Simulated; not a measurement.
Checking a run of the unnamed code on CsMg₆B (Amm2, 8 atoms in the cell). The aim is a self-consistent single point with DFT, LDA (PW92), plane waves, default PAW files made with PBE.

This input was run:

Input for a build of the unnamed code from before 0.2:
```yaml
crystal:
  lattice:
    - [3.316985, 0.000000, 0.000000]
    - [0.000000, 4.472206, 7.557856]
    - [0.000000, -4.472206, 7.557856]
  atoms:
    - { symbol: Cs, position: [0.000000, 0.164380, 0.164380] }
    - { symbol: Mg, position: [0.000000, 0.167860, 0.565480] }
    - { symbol: Mg, position: [0.000000, 0.565480, 0.167860] }
    - { symbol: Mg, position: [0.000000, 0.711950, 0.711950] }
    - { symbol: Mg, position: [0.500000, 0.373850, 0.702610] }
    - { symbol: Mg, position: [0.500000, 0.702610, 0.373850] }
    - { symbol: Mg, position: [0.500000, 0.912960, 0.912960] }
    - { symbol: B, position: [0.500000, 0.400920, 0.400920] }
basis:
  ecutwfc: 30.9 Ry
kpoints:
  mp_grid: { grid: [5, 3, 3] }
hamiltonian:
  xc: lda
  pseudopotentials: { kind: paw }
scf:
  occupations: { method: fermi_dirac, width: 0.0735 Ry }
output:
  forces: true
  eigenvalues: true
  stress: true
```

Log, with long lists cut:

```
WARN dft: RAYON_NUM_THREADS=1 ignored (pool sized by the plan → 1); use --threads N
scf.n_bands auto-derived: 78 (N_el = 72.0; filled up to band 36; 44 by the electrons, moments and atoms)
Pseudopotentials: kind: paw
Pseudopotential: Cs, paw, valence charge 9
   [... lines left out ...]
Basis set: ecut = 420.4159175005146 eV, 4421 PW (Γ)
Bands: 78, of which v1, the nominal top of the filled ones, is band 36 counted from 1 (35 counted from 0)
Symmetry: 4 space group operations
Space group: Amm2 (ITA 38), of the structure as read, at distance tolerance 6.1e-5 Å
k-points: 12 of 45 (time reversal used)
PAW frozen core: Cs, regenerated for the run's functional, and the local potential with it
PAW frozen core: Mg, regenerated for the run's functional, and the local potential with it
PAW frozen core: B, regenerated for the run's functional, and the local potential with it
Initial density: superposition of atomic densities (neutral atoms: chi_scale 0, normalization atom), corrected by the library's trained network
Initial wavefunctions: pseudopotential atomic-orbital guess
Eigensolver: davidson
Functional: x = slater, c = lda
SCF iter   1: F=—  HF=-17067.742848 eV  |F-HF|=—  |Δ(HF+E_count)|=         —  Δρ=7.70e-3  dr2=5.37e-1  ethr=1.77e-3  ⟨swp⟩=10.6  Hψ=5418  notcnv=0
all-band conjugate gradients solve this SCF's bands
preconditioner: auto → Kerker (q_TF=auto, 2.258 Å⁻¹)
SCF iter   2: F=—  HF=-17067.672683 eV  |F-HF|=—  |Δ(HF+E_count)|=   7.02e-2  Δρ=3.88e-3  dr2=1.67e-1  ethr=7.45e-4  ⟨swp⟩=1.0  Hψ=1080  notcnv=0
   [... lines left out ...]
SCF iter   6: F=—  HF=-17067.640138 eV  |F-HF|=—  |Δ(HF+E_count)|=   2.80e-5  Δρ=3.38e-5  dr2=4.71e-6  ethr=1.15e-7  ⟨swp⟩=1.9  Hψ=1043  notcnv=0
SCF iter   7: F=—  HF=-17067.640138 eV  |F-HF|=—  |Δ(HF+E_count)|=   8.36e-7  Δρ=1.40e-5  dr2=6.79e-7  ethr=6.54e-9  ⟨swp⟩=2.1  Hψ=1537  notcnv=0
SCF iter   8: F=-17067.640137 eV  HF=-17067.640137 eV  |F-HF|=2.97e-8  |Δ(HF+E_count)|=   2.34e-7  Δρ=4.18e-6  dr2=8.47e-8  ethr=1.39e-10  ⟨swp⟩=9.0  Hψ=3759  notcnv=0
SCF 1 converged in 8 iterations: F = -17067.640137 eV  dr2 = 8.47e-8
Free energy (F): -17067.640137 eV
Internal energy: -17054.994866 eV  (E = F + TS)
E sigma→0 (E₀):  -17061.317502 eV
Entropy (-TS):   -12.645271 eV (-1580.659 meV/atom)
Fermi energy:    4.442363 eV
--- Forces (eV/Å), atoms counted from 1 ---
  atom   1  Cs    -0.00000000     0.00000000    -0.12609183
  atom   2  Mg     0.00000000     0.27157560     0.07880281
  atom   3  Mg     0.00000000    -0.27157560     0.07880281
  atom   4  Mg     0.00000000     0.00000000     0.01600647
  atom   5  Mg    -0.00000000     0.02970389    -0.07646596
  atom   6  Mg    -0.00000000    -0.02970389    -0.07646596
  atom   7  Mg    -0.00000000     0.00000000    -0.05422401
  atom   8  B      0.00000000     0.00000000     0.15968062
--- Stress (GPa, compression-positive) ---
        0.331627       0.000000      -0.000000
        0.000000      -1.848802       0.000000
       -0.000000       0.000000      -1.107107
  P = ⅓ Tr σ = -0.8748 GPa (-8.748 kbar)
  The stress holds the Pulay correction. Without it, at fixed plane waves, as pw.x and ABINIT print it: P = -0.8854 GPa
```

Q: Can these results be used? Check the input.

A: The run is not sound. The fault is a smearing width that is far too large. A width of many tenths of an electronvolt moves electrons far across the Fermi level or the gap, and the free energy and its derivatives carry a large smearing term. To fix it, use a width small against the gap or band features. The run converged in 8 iterations without an error; against the sound input the free energy goes down by 832 meV/atom, the pressure goes from -3.51 to -0.87 GPa and the largest force goes from 0.293 to 0.283 eV/Å.

An input that runs soundly differs in these lines (not the only fix; some lines may just follow from the change or write a value another way):
```diff
-  occupations: { method: fermi_dirac, width: 0.0735 Ry }
+  occupations: { method: fermi_dirac, width: 0.0073 Ry }
```

With that input, the run converged in 8 iterations: free energy E − TS (on the zero of these files) -17060.9841 eV; Fermi level (on the code's own zero) 4.64 eV; pressure -3.51 GPa; largest force (vector length) 0.293 eV/Å (DFT, LDA (PW92), plane waves, default PAW files made with PBE).

On the sound input: the starting cell comes from a database of computed structures (which also holds hypothetical and non-ambient phases and stackings), without a prior relaxation at this level. Its lattice was rescaled by a random factor within 2.5 % of one. With a pressure of about -4 GPa the cell is away from its equilibrium volume at this level. The unnamed code's pressure includes its estimate of the finite-basis (Pulay) stress. Without a gap this mesh is coarse (it stands for a supercell whose shortest vector is 17 Å).
